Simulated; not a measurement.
Worked example: self-consistent single point of CaPbF₆ (Fm-3m, 8 atoms in the cell) in the unnamed code.

Computed with HSE06, default PAW files made with PBE (plane waves; the unnamed code).

```yaml
crystal:
  lattice:
    - [0.00000, 4.31871, 4.31871]
    - [4.31871, 0.00000, 4.31871]
    - [4.31871, 4.31871, 0.00000]
  atoms:
    - { symbol: Ca, position: [0.50000, 0.50000, 0.50000] }
    - { symbol: Pb, position: [0.00000, 0.00000, 0.00000] }
    - { symbol: F, position: [0.76012, 0.76012, 0.23988] }
    - { symbol: F, position: [0.23988, 0.23988, 0.76012] }
    - { symbol: F, position: [0.23988, 0.76012, 0.76012] }
    - { symbol: F, position: [0.76012, 0.23988, 0.23988] }
    - { symbol: F, position: [0.76012, 0.23988, 0.76012] }
    - { symbol: F, position: [0.23988, 0.76012, 0.23988] }
```

Reference input (self-consistent single point, DFT, HSE06, plane waves, default PAW files made with PBE): basis.ecutwfc = 420 eV; kpoints.mp_grid.grid = 4 4 4; hamiltonian.xc = hse06; hamiltonian.pseudopotentials = {kind: paw} (the program's default PAW files); scf.occupations.method = gaussian; scf.occupations.width = 0.01 eV. This run's input differs from it in these lines:

Input for the unnamed code:
```diff
@@ -16,3 +16,3 @@
 basis:
-  ecutwfc: 420.0 eV
+  ecutwfc: 295.0 eV
 kpoints:
```

Output, abridged:

```
   [... inner SCF lines left out ...]
SCF 1 stopped early in 4 iterations: F = -18573.653831 eV  dr2 = 6.51e-4
Functional: x = pbe(κ = 0.804, μ = 0.2195149727645171) + 0.25 (exact − pbe) at short range (hse, ω = 0.20786987370883472 Å⁻¹), c = pbe(β = 0.06672455060314922); HSE06 as pw.x's `hse` composes it (authors' and Libxc's form: `xc: wpbeh`)
Exchange kernel: α = 0.2500, screened, ω = 0.2079 Å⁻¹, Wigner–Seitz truncation, v(0) = 1046.7031 eV·Å³, q-mesh 4×4×4, nearest image of the exchange supercell L = 24.43 Å, pair-density grid 24×24×24, without the augmentation charges, whose exchange [...]
   [... lines left out ...]
hybrid outer 2: dexx = +6.942e-7 eV, tail = 2.30e-8 eV, Δε = 3.76e-3 eV (about 8.54e-5 eV left of the loop's levels), ΔF = 2.63e-2 eV/Å (tail 2.90e-3)
Exchange kernel: α = 0.2500, screened, ω = 0.2079 Å⁻¹, Wigner–Seitz truncation, v(0) = 1046.7031 eV·Å³, q-mesh 4×4×4, nearest image of the exchange supercell L = 24.43 Å, pair-density grid 24×24×24, without the augmentation charges, whose exchange [...]
SCF 4 converged in 2 iterations: F = -18577.398795 eV  dr2 = 1.83e-10
hybrid outer 3: dexx = +4.005e-10 eV, tail = 4.00e-10 eV, Δε = 5.74e-5 eV (about 1.09e-5 eV left of the loop's levels), ΔF = 2.99e-4 eV/Å (tail 2.34e-4)
hybrid SCF converged: 3 outer / 14 inner (+4 warm-up), last move |dexx| = 4.00e-10 eV, tail = 4.00e-10 eV
Stability not checked (fock_operator)
Free energy (F): -18577.398795 eV
Frozen-core exchange: fock
Internal energy: -18577.398795 eV  (E = F + TS)
E sigma→0 (E₀):  -18577.398795 eV
Fermi energy:    -0.119853 eV
--- Forces (eV/Å), atoms counted from 1 ---
  atom   1  Ca     0.00000000    -0.00000000     0.00000000
  atom   2  Pb     0.00000000    -0.00000000     0.00000000
  atom   3  F     -0.00000000    -0.00000000     0.37206534
  atom   4  F     -0.00000000     0.00000000    -0.37206534
   [... lines left out ...]
  atom   8  F     -0.00000000    -0.37206534    -0.00000000
--- Stress (GPa, compression-positive) ---
       -1.051582       0.000000       0.000000
        0.000000      -1.051582       0.000000
        0.000000      -0.000000      -1.051582
  P = ⅓ Tr σ = -1.0516 GPa (-10.516 kbar)
  The stress holds the Pulay correction. Without it, at fixed plane waves, as pw.x and ABINIT print it: P = -27.8497 GPa
```

The run converged, with 18 iterations in all over 4 SCF loops. Against the reference run the free energy goes up by 509 meV/atom, the pressure goes from -0.75 to -1.05 GPa, the largest force goes from 0.316 to 0.372 eV/Å and the gap on the mesh goes from 5.910 to 5.859 eV.

The starting cell comes from a database of computed structures (which also holds hypothetical and non-ambient phases and stackings), without a prior relaxation at this level. Its lattice was rescaled by a random factor within 2.5 % of one. Spin-orbit coupling is off. The unnamed code's pressure includes its estimate of the finite-basis (Pulay) stress. Without the estimate this run gives -27.85 GPa. The cutoff lies below the one recommended for these files.

Cost on one core of a shared machine: roughly 80 s.
